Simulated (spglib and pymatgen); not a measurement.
```cif
data_Cl20Eu4Rb8
_chemical_formula_sum 'Rb8 Eu4 Cl20'
_space_group_name_H-M_alt 'Pnma'
_space_group_IT_number 62
_space_group_name_Hall '-P 2ac 2n'
_cell_length_a 13.15503
_cell_length_b 8.96815
_cell_length_c 8.13940
_cell_angle_alpha 90.000
_cell_angle_beta 90.000
_cell_angle_gamma 90.000
loop_
_atom_site_label
_atom_site_type_symbol
_atom_site_symmetry_multiplicity
_atom_site_Wyckoff_symbol
_atom_site_fract_x
_atom_site_fract_y
_atom_site_fract_z
_atom_site_occupancy
Rb1 Rb 8 d 0.16991 0.50474 0.05530 1
Eu1 Eu 4 c 0.49773 0.25000 0.06098 1
Cl1 Cl 4 c 0.17682 0.75000 0.37908 1
Cl2 Cl 8 d 0.07580 0.03816 0.66002 1
Cl3 Cl 4 c 0.48942 0.25000 0.40633 1
Cl4 Cl 4 c 0.19848 0.25000 0.34527 1
```

**Question.** Compute the powder pattern for Cu Kα radiation (λ = 1.54184 Å).

**Answer.** Simulated powder pattern, Cu Kα, λ = 1.54184 Å (kinematic, ideal powder, no thermal factors, no anomalous dispersion; the 30 strongest lines at most, above 1 %, up to 2θ = 90°):

```csv
2θ (°),d (Å),I/Imax (%),hkl
12.79,6.922,49,(101)
13.46,6.578,23,(200)
14.70,6.027,22,(011)
19.98,4.444,18,(211)
21.84,4.070,45,(002)
23.04,3.860,95,(301)
23.64,3.763,100,(121)
24.02,3.705,57,(220)
29.29,3.049,29,(401)
30.43,2.937,63,(122)
30.56,2.926,17,(321)
30.98,2.887,16,(411)
32.69,2.740,70,(222)
33.80,2.652,52,(420)
34.54,2.597,14,(013)
37.22,2.415,34,(213)
39.04,2.307,17,(303)
39.42,2.286,18,(123)
40.22,2.242,44,(040)
40.60,2.222,22,(422)
41.17,2.193,21,(600)
41.30,2.186,55,(521)
44.45,2.038,20,(413)
46.23,1.964,14,(042)
46.86,1.939,30,(341)
47.08,1.930,20,(602)
47.31,1.921,16,(233)
54.10,1.695,13,(721)
58.92,1.568,17,(640)
63.61,1.463,14,(642)
```

The structure is the DFT-relaxed one (GGA, GGA+U or r2SCAN) of Materials Project entry mp-1209650. By spglib and pymatgen, symprec 0.01 Å.
